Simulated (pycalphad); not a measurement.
Computed with pycalphad from the COST 507 light-alloy database (1999), at 1 atm. The data set is of 1999 and partly superseded. Phase fractions are per mole of atoms.

Problem. Give the equilibrium state of Al-0.24Ti (at.%) at 327 °C.

Solution. fcc, fraction 0.992, with 0.05 Ti at.%; AL3M_D022, fraction 0.008, with 25.0 Ti at.%.

Problem. Give the equilibrium state of Al-0.24Ti (at.%) at 677 °C.

Solution. 
```
T = 950.00 K, P = 101325 Pa, N = 1 mol of atoms
G = -39307 J/mol, H = 28990 J/mol, S = 71.89 J/(mol K)  (SER reference)
chemical potentials (J/mol): Al -39040, Ti -150385
phase             fraction      x(Al)      x(Ti)
LIQUID              0.9937     0.9992   0.000834
AL3M_D022           0.0063     0.7500     0.2500
```

Database names, with the compositions (at.%) that they take in these runs: AL3M_D022: Al 75 Ti 25.
